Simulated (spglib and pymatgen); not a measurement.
GeRh: a form to analyse

The cell below is in an arbitrary setting: basis, origin, orientation and order of atoms are not standard.

```xyz
8
Lattice="5.3505 0.9608 4.3167 0.4763 1.4135 4.6763 4.5464 -5.1314 1.0881" Properties=species:S:1:pos:R:3 pbc="T T T"
Ge     7.8863    -3.8107     5.5100
Ge     7.3924    -0.9256     6.4016
Ge     5.5882    -0.6984     3.9406
Ge     4.4498    -3.4319     3.1695
Rh     2.0564     0.5533     2.4584
Rh     4.7667     0.2645     6.0594
Rh     5.7794    -2.5275     5.5865
Rh     3.2936    -1.5727     4.1888
```

Problem. Reduce this cell to its standard setting and name the space group.

Solution. Cubic, point group 23, Pearson symbol cP8; the primitive cell holds 8 atoms. Sites, in one of the equivalent choices of origin:

Space group P2₁3 (No. 198); a = b = c = 4.9084 Å, α = β = γ = 90.00°

| atom | site | symmetry | x | y | z |
|---|---|---|---|---|---|
| Ge | 4a | .3. | 0.8337 | 0.8337 | 0.8337 |
| Rh | 4a | .3. | 0.1178 | 0.1178 | 0.1178 |

The structure is the DFT-relaxed one (GGA, GGA+U or r2SCAN) of Materials Project entry mp-20866. (spglib and pymatgen; tolerance 0.01 Å.)
